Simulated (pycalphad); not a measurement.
Computed with pycalphad from the COST 507 light-alloy database (1999), at 1 atm. The database dates from 1999; later assessments differ in places, in temperatures and in the compounds included. Amounts are mole fractions of atoms. Kinetics are ignored, which matters at the lower temperatures.

**Question.** Give the equilibrium state of Cu-53.97Cr (wt.%) at 327 °C.

**Answer.** bcc, fraction 0.589, with >99.99 Cr wt.%; fcc, fraction 0.411, with <0.01 Cr wt.%.

**Question.** Give the equilibrium state of Cu-53.97Cr (wt.%) at 1527 °C.

**Answer.** 
```
T = 1800.00 K, P = 101325 Pa, N = 1 mol of atoms
G = -99692 J/mol, H = 63547 J/mol, S = 90.69 J/(mol K)  (SER reference)
chemical potentials (J/mol): Cu -112385, Cr -90835
phase             fraction      x(Cu)      x(Cr)
LIQUID              0.6323     0.6500     0.3500
BCC_A2              0.3677   9.16e-07     1.0000
```

BCC_A2 is bcc.
